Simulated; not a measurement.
## HfGeO3 (built on the sites of a database entry of TiPbO3): following an unstable mode

Aim: this structure of HfGeO3 (built on the sites of a database entry of TiPbO3) is to be tested for unstable modes, and one is followed downhill.

Main program and level: unnamed code; DFT PBEsol, scalar-relativistic, plane waves, PAW.

The structure was built from a prototype and need not be the compound's stable phase.

## 1. The starting structure

It takes space group Pm-3m (No. 221, cubic). Conventional cell: a = 4.065 Å, b = 4.065 Å, c = 4.065 Å, α = 90.00°, β = 90.00°, γ = 90.00°. Nearest to Hf lie 6 O at 2.03 Å. Nearest to Ge lie 12 O at 2.87 Å. Nearest to O lie 2 Hf at 2.03 Å. Farther neighbours and most contacts between anions are not listed.

As a file:

```cif
data_structure
_symmetry_space_group_name_H-M 'P 1'
_symmetry_Int_Tables_number 1
_cell_length_a 4.0653
_cell_length_b 4.0653
_cell_length_c 4.0653
_cell_angle_alpha 90.000
_cell_angle_beta 90.000
_cell_angle_gamma 90.000
_cell_volume 67.18
loop_
_atom_site_label
_atom_site_type_symbol
_atom_site_fract_x
_atom_site_fract_y
_atom_site_fract_z
_atom_site_occupancy
Hf1 Hf 0.50000 0.50000 0.50000 1
Ge2 Ge 0.00000 0.00000 0.00000 1
O3 O 0.00000 0.50000 0.50000 1
O4 O 0.50000 0.00000 0.50000 1
O5 O 0.50000 0.50000 0.00000 1
```

## 2. Response at finite wavevector

The cell comes from relaxations at this level that are not shown. Stability and thermal properties need the whole zone. Linear response on a 2×2×2 q mesh gives force constants as far as a supercell of that size would, and the tensors from the zone-centre run are typed in so that the long-range dipole term is interpolated apart.

input.yaml

```yaml
crystal:
  lattice:
    - [4.0652779879, 0.0, 0.0]
    - [0.0, 4.0652779879, 0.0]
    - [0.0, 0.0, 4.0652779879]
  atoms:
    - { symbol: Hf, position: [0.5, 0.5, 0.5] }
    - { symbol: Ge, position: [0.0, 0.0, 0.0] }
    - { symbol: O, position: [0.0, 0.5, 0.5] }
    - { symbol: O, position: [0.5, 0.0, 0.5] }
    - { symbol: O, position: [0.5, 0.5, 0.0] }
kpoints:
  mp_grid: { grid: [6, 6, 6] }
hamiltonian:
  xc: pbesol
scf:
  occupations: { method: fixed }
output:
  eigenvalues: true
phonons:
  method: dfpt
  qmesh: [2, 2, 2]
  temperatures: { t_max: 1000, t_step: 50 }
  qpath:
    path:
      - [[0.0, 0.0, 0.0], [0.0, 0.5, 0.0], [0.5, 0.5, 0.0], [0.0, 0.0, 0.0], [0.5, 0.5, 0.5], [0.0, 0.5, 0.0]]
      - [[0.5, 0.5, 0.5], [0.5, 0.5, 0.0]]
    npoints: 10
  non_analytic_term:
    high_frequency_dielectric_tensor: [[8.3579, 0.0, 0.0], [0.0, 8.3579, 0.0], [0.0, 0.0, 8.3579]]
    born_effective_charges:
      - { species: Hf, tensor: [[5.5765, 0.0, 0.0], [0.0, 5.5765, 0.0], [0.0, 0.0, 5.5765]] }
      - { species: Ge, tensor: [[4.5159, 0.0, 0.0], [0.0, 4.5159, 0.0], [0.0, 0.0, 4.5159]] }
      - { species: O, tensor: [[-4.7441, 0.0, 0.0], [0.0, -2.6742, 0.0], [0.0, 0.0, -2.6742]] }
      - { species: O, tensor: [[-2.6742, 0.0, 0.0], [0.0, -4.7441, 0.0], [0.0, 0.0, -2.6742]] }
      - { species: O, tensor: [[-2.6742, 0.0, 0.0], [0.0, -2.6742, 0.0], [0.0, 0.0, -4.7441]] }
    source: "zone-centre run at this cell"
```

On the command line:

```sh
> dft run input.yaml --threads 4 --pin off --max-ram 7168MiB --backend cpu --events-out ev --progress --plain --runs-dir out
```

Numbers of over 12 decimals in the logs are rounded to 6 here.

The log of the run:

```text
Engine: dft, aarch64-unknown-linux-gnu
Pseudopotentials: kind: paw
Pseudopotential: Hf, paw, valence charge 26, recommended cutoff 420 eV (normal), Hf.paw
Pseudopotential: Ge, paw, valence charge 14, recommended cutoff 420 eV (normal), Ge.paw
Pseudopotential: O, paw, valence charge 6, recommended cutoff 420 eV (normal), O.paw
Functional definition: PBEsol
  exchange = pbesol_x
  correlation = pbesol_c
Crystal: 5 atoms, lattice volume = 67.185 Å³
Basis set: ecut = 420 eV, 1357 PW (Γ), exchange–correlation on 60×60×60 points (8 copies of the dense FFT grid, shifted against one another)
Bands: 35, of which v1, the nominal top of the filled ones, is band 29 counted from 1 (28 counted from 0)
Symmetry: 48 space group operations
k-points: 20 of 216
Non-local potential: Hf, projectors of the file, l = 0: 3, l = 1: 2, l = 2: 2, l = 3: 3
Non-local potential: Ge, projectors of the file, l = 0: 2, l = 1: 2, l = 2: 3, l = 3: 1
Non-local potential: O, projectors of the file, l = 0: 2, l = 1: 2, l = 2: 1
PAW form: soft (Blöchl's): semilocal exchange-correlation on the pseudo side does not see the compensation charge
PAW frozen core: Hf, regenerated for the run's functional, and the local potential with it (the file was generated under x = pbe(κ = 0.804, μ = 0.219515), c = pbe(β = 0.066725))
PAW frozen core: Ge, regenerated for the run's functional, and the local potential with it (the file was generated under x = pbe(κ = 0.804, μ = 0.219515), c = pbe(β = 0.066725))
PAW frozen core: O, regenerated for the run's functional, and the local potential with it (the file was generated under x = pbe(κ = 0.804, μ = 0.219515), c = pbe(β = 0.066725))
PAW one-centre angular grid: Hf, 590 points (default); XC on 64 Gauss nodes
PAW one-centre angular grid: Ge, 590 points (default); XC on 64 Gauss nodes
PAW one-centre angular grid: O, 110 points (default); XC on 64 Gauss nodes
Initial density: superposition of atomic densities (neutral atoms: chi_scale 0, normalization atom), corrected by the library's trained network
Initial wavefunctions: pseudopotential atomic-orbital guess
Functional: x = pbesol(κ = 0.804, μ = 0.123457), c = pbesol(β = 0.046)
SCF iter   1: F=—  HF=-21537.120588 eV  |F-HF|=—  |Δ(HF+E_count)|=         —  Δρ=1.34e-2  dr2=1.13e-1  ethr=1.77e-3  ⟨swp⟩=4.0  Hψ=2144  notcnv=0  defer=55
preconditioner: auto → Resta (q_TF=auto, 2.662 Å⁻¹)  ε∞=4.8  [insulator: Δε(μ)=1.440 eV  Ē_g=17.462 eV  n_scr=18 (ndim 8)  ℏωp=33.9 eV  f_vac=0.008  ε∞_Penn≈4.8]
SCF iter   2: F=—  HF=-21537.092047 eV  |F-HF|=—  |Δ(HF+E_count)|=   2.85e-2  Δρ=3.60e-3  dr2=1.91e-2  ethr=1.95e-4  ⟨swp⟩=2.0  Hψ=1102  notcnv=0  defer=70
SCF iter   3: F=—  HF=-21537.087493 eV  |F-HF|=—  |Δ(HF+E_count)|=   4.55e-3  Δρ=2.12e-3  dr2=6.07e-3  ethr=3.30e-5  ⟨swp⟩=2.3  Hψ=866  notcnv=0  defer=72
SCF iter   4: F=—  HF=-21537.085410 eV  |F-HF|=—  |Δ(HF+E_count)|=   2.08e-3  Δρ=5.32e-4  dr2=1.38e-4  ethr=1.05e-5  ⟨swp⟩=2.8  Hψ=1163  notcnv=0  defer=71
SCF iter   5: F=—  HF=-21537.085297 eV  |F-HF|=—  |Δ(HF+E_count)|=   1.12e-4  Δρ=1.98e-4  dr2=1.42e-5  ethr=2.38e-7  ⟨swp⟩=2.0  Hψ=1202  notcnv=0  defer=62
SCF iter   6: F=—  HF=-21537.085311 eV  |F-HF|=—  |Δ(HF+E_count)|=   1.38e-5  Δρ=9.08e-5  dr2=3.87e-6  ethr=2.45e-8  ⟨swp⟩=2.0  Hψ=1224  notcnv=0  defer=28
SCF iter   7: F=—  HF=-21537.085307 eV  |F-HF|=—  |Δ(HF+E_count)|=   4.41e-6  Δρ=2.60e-5  dr2=3.05e-7  ethr=6.67e-9  ⟨swp⟩=2.0  Hψ=1199  notcnv=0  defer=28
SCF iter   8: F=—  HF=-21537.085307 eV  |F-HF|=—  |Δ(HF+E_count)|=   1.95e-7  Δρ=8.00e-6  dr2=3.13e-8  ethr=5.26e-10  ⟨swp⟩=2.0  Hψ=1191  notcnv=0  defer=28
SCF iter   9: F=—  HF=-21537.085307 eV  |F-HF|=—  |Δ(HF+E_count)|=   2.56e-8  Δρ=1.64e-6  dr2=1.47e-9  ethr=5.40e-11  ⟨swp⟩=2.0  Hψ=1183  notcnv=0  defer=28
SCF iter  10: F=—  HF=-21537.085307 eV  |F-HF|=—  |Δ(HF+E_count)|=   2.04e-9  Δρ=4.71e-7  dr2=1.49e-10  ethr=2.53e-12  ⟨swp⟩=2.0  Hψ=1185  notcnv=0  defer=28
SCF iter  11: F=—  HF=-21537.085307 eV  |F-HF|=—  |Δ(HF+E_count)|=  6.55e-11  Δρ=2.53e-7  dr2=3.19e-11  ethr=1.00e-12  ⟨swp⟩=2.5  Hψ=1166  notcnv=0  defer=28
SCF iter  12: F=-21537.085307 eV  HF=-21537.085307 eV  |F-HF|=3.64e-12  |Δ(HF+E_count)|=  3.64e-12  Δρ=1.13e-7  dr2=7.42e-12  ethr=1.00e-12  ⟨swp⟩=10.2  Hψ=3507  notcnv=0
SCF 1 converged in 12 iterations: F = -21537.085307 eV  dr2 = 7.42e-12
  greatest PAW one-centre occupation: 0.999 electrons in one spin orbital (limit 2), on the Hf atom at site 0 (counted from 0), in its partial waves of l = 0
NSCF: frozen V_eff on 20 k-points
NSCF: frozen V_eff on 64 k-points
DFPT response loops at q = (0, 0, 0) (fractional): preconditioner auto → Resta (q_TF=auto, 2.662 Å⁻¹)  ε∞=6.4 (no band partly filled); β = 1.00, the filter's whole step (`scf.mixing.beta` (0.50) is not read by the response loops at its default; to damp them type it under 1.00, their step now; it binds the ground state too); Broyden in place of MSR1
NSCF: frozen V_eff on 128 k-points
DFPT response loops at q = (0, 0, -0.5) (fractional): mixed as the last ones told, above
NSCF: frozen V_eff on 128 k-points
DFPT response loops at q = (0, -0.5, -0.5) (fractional): mixed as the last ones told, above
NSCF: frozen V_eff on 128 k-points
DFPT response loops at q = (-0.5, -0.5, -0.5) (fractional): mixed as the last ones told, above
SCF converged after 12 iterations
Free energy (F): -21537.085307 eV
Harris-Foulkes:  -21537.085307 eV  (|F-HF|=3.64e-12)
Internal energy: -21537.085307 eV  (E = F + TS)
E sigma→0 (E₀):  -21537.085307 eV
Fermi energy:    9.991545 eV
--- Per-component energies (eV) ---
  E_band       = -235.681358
  E_kinetic    = 1051.481883
  E_local      = -9439.925973  (includes V_loc(G=0)·N_el)
  E_nonlocal   = -678.545209
  E_hartree    = 4213.320150
  E_xc         = -589.093276
  E_vxc        = -608.001072  (∫ρ·V_xc dr)
  E_paw        = -9236.309584  (= ΣΔE_a)
  E_vpaw       = 1012.660924  (= ΣTr[D̂ρ^β])
  E_aug_tail   = 0.007872  (compensation charges beyond the density's cutoff)
  E_ewald      = -6860.296062
  E_core_change = 2.274892  (= ΣΔE_core)
  E_smearing   = -0.000000  (= −TS)
  E_closure    = 0.000000  (closes the sum)
  Σ components = -21537.085307   (vs F -21537.085307, Δ=0.00e0)
--- Band table (eV; the first three rows and the last of 20) ---
  k-point 0: bands = [... 25 lower, 9.0336, 9.6767, 9.6767, 9.6767, 14.3249, 14.3249, 14.3249, 14.6373, ... 2 higher]
  k-point 1: bands = [... 25 lower, 8.9211, 8.9827, 9.6272, 9.6272, 13.7781, 14.3077, 14.3077, 14.3747, ... 2 higher]
  k-point 2: bands = [... 25 lower, 8.7085, 9.0509, 9.6176, 9.6176, 12.3232, 13.9620, 13.9620, 14.4788, ... 2 higher]
  k-point 19: bands = [... 25 lower, 5.9140, 9.9915, 9.9915, 9.9915, 14.2939, 14.2939, 14.2939, 18.5466, ... 2 higher]
--- Phonons (Γ-DFPT): 4 representative perturbations + reference (Σ response iterations 14) ---
  ASR residual: 8.190e-5 → 0.000e0 eV/Å²; symmetrization residual: 4.897e-6 eV/Å²
  ASR residual per site (eV/Å²): 7.33e-7 1.81e-5 8.19e-5 8.19e-5 8.19e-5
  Γ frequencies (cm⁻¹): -235.41 -235.41 -235.41 -156.25 -156.25 -156.25 0.00 0.00 0.00 135.22 135.22 135.22 634.88 634.88 634.88
--- Phonons (arbitrary-q DFPT): 4 irreducible q on the 2×2×2 mesh ---
  q = [0.0000, 0.0000, 0.0000] (star 1, of the zone-centre solve; hermiticity 4.50e-7, symmetrization 3.29e-12): -235.41 -235.41 -235.41 -156.25 -156.25 -156.25 -0.00 -0.00 -0.00 135.22 135.22 135.22 634.88 634.88 634.88
  q = [0.0000, 0.0000, -0.5000] (star 3, 9 solved perturbations in 504 linear systems a pass and spin channel, the states on 64 of 216 k-point pairs; hermiticity 3.24e-7, symmetrization 1.38e-12): -167.67 -167.67 -139.79 -139.79 -123.68 84.78 84.78 122.36 164.63 174.74 174.74 306.74 632.35 632.35 822.26
  q = [0.0000, -0.5000, -0.5000] (star 3, 9 solved perturbations in 504 linear systems a pass and spin channel, the states on 64 of 216 k-point pairs; hermiticity 8.97e-8, symmetrization 2.85e-13): -268.75 -209.87 -209.87 -100.45 77.50 136.33 136.33 147.60 147.60 255.93 255.93 328.74 630.05 704.53 869.91
  q = [-0.5000, -0.5000, -0.5000] (star 1, 4 solved perturbations in 184 linear systems a pass and spin channel, the states on 64 of 216 k-point pairs; hermiticity 2.30e-7, symmetrization 2.24e-12): -265.55 -265.55 -265.55 -170.47 -170.47 -170.47 215.42 215.42 215.42 300.83 300.83 300.83 696.71 696.71 900.21
  sum rule: each row above includes the acoustic sum rule's correction from the zone centre's row sums; it moved no ω² by more than (1.18 cm⁻¹)²
  mesh force constants: q→R imaginary residual 8.76e-18; ASR residual 8.190e-5 → 0.000e0 eV/Å²; symmetrization residual 5.329e-14 eV/Å²
  interpolated dispersion: 63 rows × 15 modes
  density of states and harmonic sums: on the 16×16×16 q-mesh, interpolated from the force constants of a 2×2×2 supercell (with the dipole–dipole term of supplied tensors)
  largest difference from the sums on the solved wave vectors: F 5.54e-3 eV, S 1.38e-5 and C_V 1.15e-5 eV/K
  zero-point energy: 0.209887 eV/cell   skipped modes (ω ≤ 0): 875, of them read as no rigid motion or as one in doubt: 872 (5.294e0 modes/cell left out, lowest -268.75 cm⁻¹)   left out of the sums: 3.53e-1 of the cell's modes: C_V's classical limit lies that fraction below 3 k_B per atom; for a crystal, a wire or a layer, F and S can be off by more, and a phonons.interpolated_qmesh denser along its periods is the remedy for the sampling
```

Wall time 2 min (4 threads of Arm Neoverse V1, shared host); peak memory 0.79 GiB; 7.8 min of CPU time.

Reading the cycles: dr2 is the Hartree energy of the density residual (eV), the measure of convergence; HF is the Harris–Foulkes estimate of the energy, which meets the free energy F at convergence.

This step gave:

```yaml
gap_on_the_k_mesh: 1.454 eV
volume_per_atom: 13.44 Å³
sum_rule_residual_before_enforcement: 8.19e-5 eV/Å²
lowest_frequency_on_the_path: -268.7 cm⁻¹
point_group: m-3m
highest_frequency_on_the_path_or_at_a_solved_wavevector: 900.2 cm⁻¹
highest_optical_mode_at_the_zone_centre_no_lo_to_term: 634.9 cm⁻¹
lowest_optical_zone_centre_mode: -235.4 cm⁻¹
lowest_mode_on_the_q_mesh_acoustic_modes_at_gamma_apart: -268.8 cm⁻¹
```

Frequencies (cm⁻¹) solved at each irreducible wavevector; negative means imaginary. Frequencies by wavevector, by row:

```
q in reciprocal lattice units  star  mode 1  mode 2  mode 3  mode 4  mode 13  mode 14  mode 15
                        0 0 0     1  -235.4  -235.4  -235.4  -156.2    634.9    634.9    634.9
                     0 0 -0.5     3  -167.7  -167.7  -139.8  -139.8    632.4    632.4    822.3
                  0 -0.5 -0.5     3  -268.8  -209.9  -209.9  -100.5      630    704.5    869.9
               -0.5 -0.5 -0.5     1  -265.6  -265.6  -265.6  -170.5    696.7    696.7    900.2
```

Interpolated from a 2×2×2 q mesh, rough between the solved points, with the LO-TO term (at Γ the limit along the path; where Γ stands inside the path, tables give the limit on arrival). The phonon branches at the labelled points (cm⁻¹):

```
    point  branch 1  branch 2  branch 3  branch 4  branch 12  branch 13  branch 14  branch 15
        Γ      -235      -235      -156      -156        280        635        635        726
  halfway      -210      -210      -141      -127        293        634        634        774
        X      -168      -168      -140      -140        307        632        632        822
  halfway      -230      -184      -181      -142        322        631        678        838
        M      -269      -210      -210      -100        329        630        704        870
  halfway      -230      -182      -182      -143        312        633        668        796
        Γ      -235      -235      -156      -156        280        635        635        726
  halfway      -216      -216      -201      -133        316        668        668        815
        R      -266      -266      -266      -170        301        697        697        900
  halfway      -227      -226      -191      -159        320        667        682        853
        X      -168      -168      -140      -140        307        632        632        822
jump to R      -266      -266      -266      -170        301        697        697        900
  halfway      -267      -227      -227      -150        315        671        701        880
        M      -269      -210      -210      -100        329        630        704        870
```

Symmetry leaves 4 wavevectors to solve. The lowest mode among them, the acoustic zeros apart, lies at q = (0, -0.5, -0.5) and is imaginary, 268.8i cm⁻¹, so the energy falls along it.

## 3. The mode frozen in, largest atomic shift 0 Å

The mode followed lies at q = (-0.5, -0.5, -0.5) with frequency 265.6i cm⁻¹ and is 3-fold degenerate, one of the unstable modes though not the softest. At small amplitude the distorted cell has space group no. 74 by a symmetry search on the positions. The undistorted cell that holds it gives the zero of energy on the same k mesh.

System of this step: HfGeO3 (built on the sites of a database entry of TiPbO3). The structure is cubic, space group Pm-3m (No. 221). Conventional cell: a = 4.065 Å, b = 4.065 Å, c = 4.065 Å, α = 90.00°, β = 90.00°, γ = 90.00°. Nearest to Hf lie 6 O at 2.03 Å. Nearest to Ge lie 12 O at 2.87 Å. Nearest to O lie 2 Hf at 2.03 Å. Farther neighbours and most contacts between anions are not listed.

input.yaml

```yaml
crystal:
  lattice:
    - [4.0652779879, 4.0652779879, 0.0]
    - [4.0652779879, 0.0, 4.0652779879]
    - [4.0652779879, 0.0, -4.0652779879]
  atoms:
    - { symbol: Hf, position: [0.5, 0.25, 0.75] }
    - { symbol: Hf, position: [0.5, 0.75, 0.25] }
    - { symbol: Ge, position: [0.0, 0.5, 0.5] }
    - { symbol: Ge, position: [0.0, 0.0, 0.0] }
    - { symbol: O, position: [0.5, 0.0, 0.5] }
    - { symbol: O, position: [0.5, 0.5, 0.0] }
    - { symbol: O, position: [0.0, 0.0, 0.5] }
    - { symbol: O, position: [0.0, 0.5, 0.0] }
    - { symbol: O, position: [0.5, 0.5, 0.5] }
    - { symbol: O, position: [0.5, 0.0, 0.0] }
kpoints:
  mp_grid: { grid: [6, 6, 6] }
hamiltonian:
  xc: pbesol
scf:
  occupations: { method: gaussian, width: 0.02 }
output:
  forces: true
  stress: true
  eigenvalues: true
```

The log of the run:

```text
[...]
Crystal: 10 atoms, lattice volume = 134.370 Å³
Basis set: ecut = 420 eV, 2685 PW (Γ), exchange–correlation on 80×80×80 points (8 copies of the dense FFT grid, shifted against one another)
Bands: 70, of which v1, the nominal top of the filled ones, is band 58 counted from 1 (57 counted from 0)
Symmetry: 96 space group operations
[...]
k-points: 16 of 216
[...]
k-point 0: bands = [... 54 lower, 9.6763, 9.9913, 9.9913, 9.9913, 14.2939, 14.2939, 14.2939, 14.3249, ... 5 higher]
  k-point 1: bands = [... 54 lower, 9.4249, 9.8594, 9.8594, 9.9199, 13.7062, 13.9068, 14.1813, 14.1813, ... 5 higher]
  k-point 2: bands = [... 54 lower, 9.2542, 9.5158, 9.5158, 9.7315, 12.5959, 12.6895, 14.0053, 14.0053, ... 5 higher]
  k-point 15: bands = [... 54 lower, 9.2436, 9.3666, 9.4552, 9.7494, 12.0435, 12.9584, 12.9974, 13.4952, ... 5 higher]
[key lines of the parts left out:]
SCF converged after 9 iterations
Free energy (F): -43074.171446 eV
Fermi energy:    10.718164 eV
P = ⅓ Tr σ = -0.0065 GPa (-0.065 kbar)
```

The job ended after 3.2 s (4 threads; peak memory 0.6 GiB; 12 s of CPU time).

Numbers from this step:

```yaml
pressure: -0.006522 GPa
energy_from_the_undistorted_cell: 0 meV/atom
```

At this level the gap is 1.45 eV on the k-mesh of the self-consistent run, which can miss the band edges.

## 4. The mode frozen in, largest atomic shift 0.6 Å

The atoms are moved along the unstable eigenvector, the largest shift by 0.6 Å, with the cell fixed.

input.yaml

```yaml
crystal:
  lattice:
    - [4.0652779879, 4.0652779879, 0.0]
    - [4.0652779879, 0.0, 4.0652779879]
    - [4.0652779879, 0.0, -4.0652779879]
  atoms:
    - { symbol: Hf, position: [0.5, 0.25, 0.75] }
    - { symbol: Hf, position: [0.5, 0.75, 0.25] }
    - { symbol: Ge, position: [0.0, 0.5, 0.5] }
    - { symbol: Ge, position: [0.0, 0.0, 0.0] }
    - { symbol: O, position: [0.5, 0.0521814338, 0.4478185662] }
    - { symbol: O, position: [0.5, 0.4478185662, 0.0521814338] }
    - { symbol: O, position: [0.0, 0.0521814338, 0.4478185662] }
    - { symbol: O, position: [0.0, 0.4478185662, 0.0521814338] }
    - { symbol: O, position: [0.3956371323, 0.6043628677, 0.6043628677] }
    - { symbol: O, position: [0.6043628677, -0.1043628677, -0.1043628677] }
kpoints:
  mp_grid: { grid: [6, 6, 6] }
hamiltonian:
  xc: pbesol
scf:
  occupations: { method: gaussian, width: 0.02 }
output:
  forces: true
  stress: true
  eigenvalues: true
```

The log of the run:

```text
[...]
Crystal: 10 atoms, lattice volume = 134.370 Å³
Basis set: ecut = 420 eV, 2685 PW (Γ), exchange–correlation on 80×80×80 points (8 copies of the dense FFT grid, shifted against one another)
Bands: 70, of which v1, the nominal top of the filled ones, is band 58 counted from 1 (57 counted from 0)
Symmetry: 8 space group operations
[...]
k-points: 46 of 216
[...]
k-point 0: bands = [... 54 lower, 9.4493, 9.5036, 9.6162, 9.8081, 13.9935, 14.0876, 14.3802, 14.7455, ... 5 higher]
  k-point 1: bands = [... 54 lower, 9.3948, 9.4481, 9.6040, 9.9328, 13.9894, 14.1521, 14.4365, 14.5864, ... 5 higher]
  k-point 2: bands = [... 54 lower, 9.1988, 9.3823, 9.4269, 9.8773, 13.2370, 13.7133, 14.2445, 14.6151, ... 5 higher]
  k-point 45: bands = [... 54 lower, 8.9727, 9.1204, 9.4444, 9.9836, 13.2406, 13.5092, 13.7076, 13.8288, ... 5 higher]
[key lines of the parts left out:]
SCF converged after 9 iterations
Free energy (F): -43075.799496 eV
Fermi energy:    11.029031 eV
P = ⅓ Tr σ = -7.9775 GPa (-79.775 kbar)
```

It took 7.6 s on 4 threads; peak memory 0.73 GiB.

Numbers from this step:

| Quantity | Value |
| --- | --- |
| pressure | -7.978 GPa |
| gap on the k-mesh | 1.549 eV |
| energy from the undistorted cell | -162.8 meV/atom |

The energy, extrapolated to zero smearing, is -162.81 meV/atom against the undistorted cell.

The run ends at a pressure of -7.98 GPa, with forces up to 0.51 eV/Å.

(Continued in part 2 of 3.)

[Logs are printed without paths, hosts, clocks, repeated set-up lines and the standing remarks that a program may print on its own settings, such as how far it seeks lower states.]

[Hosts, paths, dates, database ids (printed as entryN), source tags and the programs' standing remarks are cut or masked in the printed files.]
